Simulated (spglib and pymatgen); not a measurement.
# CsCd4As3: a form to analyse

```yaml
crystal:
  lattice:
    - [4.54215, 0.00000, 0.00000]
    - [0.00000, 4.54215, 0.00000]
    - [0.00000, 0.00000, 10.94794]
  atoms:
    - { symbol: Cs, position: [0.00000, 0.00000, 0.50000] }
    - { symbol: Cd, position: [0.50000, 0.00000, 0.83880] }
    - { symbol: Cd, position: [0.50000, 0.00000, 0.16120] }
    - { symbol: Cd, position: [0.00000, 0.50000, 0.83880] }
    - { symbol: Cd, position: [0.00000, 0.50000, 0.16120] }
    - { symbol: As, position: [0.50000, 0.50000, 0.70311] }
    - { symbol: As, position: [0.50000, 0.50000, 0.29689] }
    - { symbol: As, position: [0.00000, 0.00000, 0.00000] }
```

Problem. Convert this structure to an XYZ file.

Solution. 
```xyz
8
Lattice="4.5422 0.0000 0.0000 0.0000 4.5422 0.0000 0.0000 0.0000 10.9479" Properties=species:S:1:pos:R:3 pbc="T T T"
Cs     0.0000     0.0000     5.4740
Cd     2.2711     0.0000     9.1831
Cd     2.2711     0.0000     1.7648
Cd     0.0000     2.2711     9.1831
Cd     0.0000     2.2711     1.7648
As     2.2711     2.2711     7.6976
As     2.2711     2.2711     3.2503
As     0.0000     0.0000     0.0000
```

Coordinates from mp-1079080 of the Materials Project (computed, not measured). (spglib and pymatgen; tolerance 0.01 Å.)
